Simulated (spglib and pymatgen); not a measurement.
Simulated powder pattern, Cu Kα1, λ = 1.54056 Å (kinematic, ideal powder, no thermal factors, no anomalous dispersion; the 14 strongest lines at most, above 1 %, up to 2θ = 90°):

```json
[
 {"2θ (°)": "23.73", "I/Imax (%)": "21"},
 {"2θ (°)": "30.37", "I/Imax (%)": "34"},
 {"2θ (°)": "30.43", "I/Imax (%)": "69"},
 {"2θ (°)": "37.23", "I/Imax (%)": "37"},
 {"2θ (°)": "37.28", "I/Imax (%)": "76"},
 {"2θ (°)": "38.08", "I/Imax (%)": "36"},
 {"2θ (°)": "41.63", "I/Imax (%)": "100"},
 {"2θ (°)": "41.76", "I/Imax (%)": "49"},
 {"2θ (°)": "45.36", "I/Imax (%)": "31"},
 {"2θ (°)": "46.04", "I/Imax (%)": "26"},
 {"2θ (°)": "52.51", "I/Imax (%)": "28"},
 {"2θ (°)": "57.69", "I/Imax (%)": "25"},
 {"2θ (°)": "64.12", "I/Imax (%)": "23"},
 {"2θ (°)": "79.46", "I/Imax (%)": "19"}
]
```

### Question
Which structure gives this pattern?
A) Sm2(Ga3Ir)3, Cmcm (No. 63), a = 13.0392 Å, b = 7.5649 Å, c = 9.5352 Å, α = β = γ = 90.00°
B) Yb3Ga8Ir3, Immm (No. 71), a = 4.2395 Å, b = 9.7206 Å, c = 12.5964 Å, α = β = γ = 90.00°
C) Dy2(Ga3Ir)3, Cmcm (No. 63), a = 12.9675 Å, b = 7.5153 Å, c = 9.4439 Å, α = β = γ = 90.00°

### Answer
C, Dy2(Ga3Ir)3, Cmcm (No. 63), a = 12.9675 Å, b = 7.5153 Å, c = 9.4439 Å, α = β = γ = 90.00°

Other candidates: Sm2(Ga3Ir)3, DFT-relaxed, Materials Project mp-1208926; Yb3Ga8Ir3, DFT-relaxed, Materials Project mp-1105061.

Structure: Materials Project mp-1213136, relaxed with DFT. Analysis: spglib and pymatgen, 0.01 Å.
